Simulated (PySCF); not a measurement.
Gas-phase reaction: SnO₂ + SO₃ = SnS + 5 O

Energies from PySCF (xtb for GFN2), thermal terms from the rigid-rotor harmonic-oscillator model, ideal gas at 1 bar. † marks an energy on the PBE0/def2-TZVP geometry and frequencies; other levels use their own. Open shells (unrestricted): O (multiplicity 3); the rest are closed-shell singlets. GFN2 has no spin-polarisation term. Spin-orbit splitting is ignored; it lowers the true energy and changes the entropy of O. Sn: scalar-relativistic def2 core potential, no spin-orbit coupling. SnO₂: computed as isolated molecules; such fragments, hydroxides, amides, oligomers or adducts are transient or little studied in the gas.

GFN2-xTB gives ΔH°(298 K) = 3432 kJ.

Problem. What do r2SCAN/def2-TZVP†, PBE0/def2-QZVP†, PBE0/def2-SVP† give?

Solution. r2SCAN/def2-TZVP†: 1754 kJ; PBE0/def2-QZVP†: 1675 kJ; PBE0/def2-SVP†: 1430 kJ. For scale, ΔH°(298 K) is 3432 kJ at this level, 1678 kJ at ωB97M-V/def2-TZVP†, and runs from 441 to 3432 kJ over the 18 levels computed († marks an energy on the PBE0/def2-TZVP geometry).
